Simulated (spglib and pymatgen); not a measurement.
V4O7: a form to analyse

```cif
data_O14V8
_chemical_formula_sum 'V8 O14'
_space_group_name_H-M_alt 'P-1'
_space_group_IT_number 2
_space_group_name_Hall '-P 1'
_cell_length_a 5.55058
_cell_length_b 6.78641
_cell_length_c 6.98693
_cell_angle_alpha 64.374
_cell_angle_beta 70.295
_cell_angle_gamma 75.180
loop_
_atom_site_label
_atom_site_type_symbol
_atom_site_symmetry_multiplicity
_atom_site_Wyckoff_symbol
_atom_site_fract_x
_atom_site_fract_y
_atom_site_fract_z
_atom_site_occupancy
V1 V 2 i 0.18940 0.09840 0.25560 1
V2 V 2 i 0.28110 0.62690 0.58660 1
V3 V 2 i 0.28630 0.62440 0.08480 1
V4 V 2 i 0.18490 0.09360 0.75880 1
O1 O 2 i 0.79640 0.05420 0.43480 1
O2 O 2 i 0.17370 0.77590 0.29750 1
O3 O 2 i 0.02490 0.17210 0.02000 1
O4 O 2 i 0.08350 0.38800 0.25760 1
O5 O 2 i 0.52720 0.10410 0.13790 1
O6 O 2 i 0.59880 0.46720 0.16120 1
O7 O 2 i 0.35380 0.33250 0.59150 1
```

### Question
Compute the powder pattern for neutron radiation (λ = 1.5401 Å).

### Answer
Simulated powder pattern, neutron, λ = 1.5401 Å (kinematic, ideal powder, no thermal factors, coherent scattering alone; the 30 strongest lines at most, above 1 %, up to 2θ = 90°):

```
2θ (°)  d (Å)  I/Imax (%)                hkl
------  -----  ----------  -----------------
36.16   2.482          28           (1 -2 0)
37.30   2.408          29           (-1 1 2)
37.75   2.380          37           (0 -1 2)
38.61   2.329         100              (222)
41.05   2.196          69           (2 -1 1)
41.22   2.187          65           (-2 0 1)
41.29   2.184          69              (031)
41.75   2.161          59  (1 2 -1)+(1 -2 1)
43.16   2.093          64              (023)
43.44   2.081          55              (103)
65.48   1.424          38  (-2 3 2)+(3 -2 0)
66.37   1.407          37           (1 -3 2)
68.60   1.366          36           (-1 0 4)
70.27   1.338          22     (421)+(2 -2 3)
70.81   1.329          21              (341)
71.35   1.320          23              (413)
71.86   1.312          24              (253)
74.37   1.274          24              (245)
74.40   1.274          20              (325)
77.18   1.235          29           (4 -1 0)
78.50   1.217          31              (150)
79.11   1.209          28           (3 2 -2)
80.08   1.197          21           (-1 5 1)
80.17   1.196          33              (054)
80.50   1.192          30           (3 -1 4)
81.39   1.181          20           (-3 1 3)
82.64   1.166          25           (1 3 -3)
84.01   1.151          21           (-1 3 5)
84.06   1.150          31     (126)+(2 -2 4)
84.94   1.140          25           (1 -1 5)
```

The structure is the DFT-relaxed one (GGA, GGA+U or r2SCAN) of Materials Project entry mp-555597. By spglib and pymatgen, symprec 0.01 Å.
